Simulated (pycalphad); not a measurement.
Phase fractions of Ta-95.7Al (at.%)

All values are pycalphad results on the COST 507 light-alloy database (1999) (1 atm), not direct measurements. The database dates from 1999; later assessments differ in places, in temperatures and in the compounds included. Phase fractions are per mole of atoms.

```tsv
T (°C)	liquid	AL3M_D022	fcc
1477	1.000	-	-
1377	0.972	0.028	-
1277	0.899	0.101	-
1177	0.864	0.136	-
1077	0.845	0.155	-
977	0.836	0.164	-
877	0.831	0.169	-
777	0.829	0.171	-
677	0.828	0.172	-
577	-	0.170	0.830
477	-	0.171	0.829
377	-	0.172	0.828
277	-	0.172	0.828
```

Database names, with the compositions (at.%) that they take in these runs: AL3M_D022: Al 75 Ta 25.
